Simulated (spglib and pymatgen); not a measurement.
Simulated powder pattern, Cu Kα, λ = 1.54184 Å (kinematic, ideal powder, no thermal factors, no anomalous dispersion; the 14 strongest lines at most, above 1 %, up to 2θ = 90°):

```tsv
2θ (°)	I/Imax (%)
15.48	45
25.41	14
29.89	100
31.25	9.4
36.25	56
47.67	43
52.19	72
54.78	9.3
61.32	12
65.20	12
73.36	18
76.94	11
84.67	12
88.14	16
```

### Question
Which structure gives this pattern?
(A) Na6FeS4, P6₃mc (No. 186), a = b = 8.9466 Å, c = 6.9474 Å, α = β = 90.00°, γ = 120.00°
(B) Ta9(FeS3)2, P-62m (No. 189), a = b = 10.2518 Å, c = 3.2921 Å, α = β = 90.00°, γ = 120.00°
(C) Fe(RhS2)2, Fd-3m, origin choice 1 (No. 227), a = b = c = 9.9136 Å, α = β = γ = 90.00°
(D) Co8RhS8, Fm-3m (No. 225), a = b = c = 9.9018 Å, α = β = γ = 90.00°

### Answer
C, Fe(RhS2)2, Fd-3m, origin choice 1 (No. 227), a = b = c = 9.9136 Å, α = β = γ = 90.00°

Other candidates: Ta9(FeS3)2, DFT-relaxed, Materials Project mp-615821; Na6FeS4, DFT-relaxed, Materials Project mp-9266; Co8RhS8, DFT-relaxed, Materials Project mp-1188878.

Structure: Materials Project mp-10754, relaxed with DFT. Analysis: spglib and pymatgen, 0.01 Å.
